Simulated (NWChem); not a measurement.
```tsv
	SMILES	formula	geometry optimised at
A	C=C1OC=CS1	C4H4OS	PBE-D3(BJ)/def2-SVP
B	C[O][Ag]<-[OH2]	CH5AgO2	PBE0/def2-SVP
C	[CH3][Cr](=[O])(=[S])[Cl]	CH3ClCrOS	B3LYP/6-31G* (spherical d)
D	C(C[SeH])=O	C2H4OSe	PBE-D3(BJ)/def2-SVP
```

Rank by dipole moment, lowest first, as NWChem gives it at B3LYP/def2-SVP; def2 core potentials past Kr. Flexible species stand in one conformer each, which need not be the lowest.

A (1.64 D), C (2.01 D), D (2.66 D), B (7.25 D)
